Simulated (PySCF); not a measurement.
Gas-phase reaction: 3 SnO₂ = 3 SnO + O₃

Computed with PySCF (xtb for GFN2) and rigid-rotor harmonic-oscillator thermochemistry at 1 bar. † marks an energy on the PBE0/def2-TZVP geometry and frequencies; other levels use their own. CCSD(T) freezes the core. All species are closed-shell singlets. B3LYP is the form with VWN-RPA correlation. Sn: scalar-relativistic def2 core potential, no spin-orbit coupling. SnO₂: computed as isolated molecules; such fragments, hydroxides, amides, oligomers or adducts are transient or little studied in the gas. CCSD(T) isn't extrapolated to the basis-set limit; its ΔH°(298 K) is -20.2 kJ in def2-SVP and 123.4 kJ in def2-TZVPP. The harmonic model lacks anharmonicity and excited electronic states, which grow with temperature; levels with a mode under 35 cm⁻¹ are left out. Strong static correlation: O₃. Warning, large T1 diagnostic: O₃, SnO, SnO₂ (CCSD(T)/def2-TZVPP†).

ΔH° and ΔS° at 298 K: B3LYP/def2-TZVP† 97 kJ, 166 J/K; CCSD(T)/def2-TZVPP† 123 kJ, 166 J/K; GFN2-xTB 48 kJ, 137 J/K.

With the heat capacities included, give log10 K (1 bar) at 500, 1600, 1800, 2000, 2500 K from B3LYP/def2-TZVP†, CCSD(T)/def2-TZVPP†, GFN2-xTB.


```tsv
T (K)	B3LYP/def2-TZVP†	CCSD(T)/def2-TZVPP†	GFN2-xTB
500	-1.6	-4.3	2.0
1600	4.6	3.8	4.7
1800	4.9	4.1	4.8
2000	5.1	4.4	4.8
2500	5.4	4.8	4.9
```
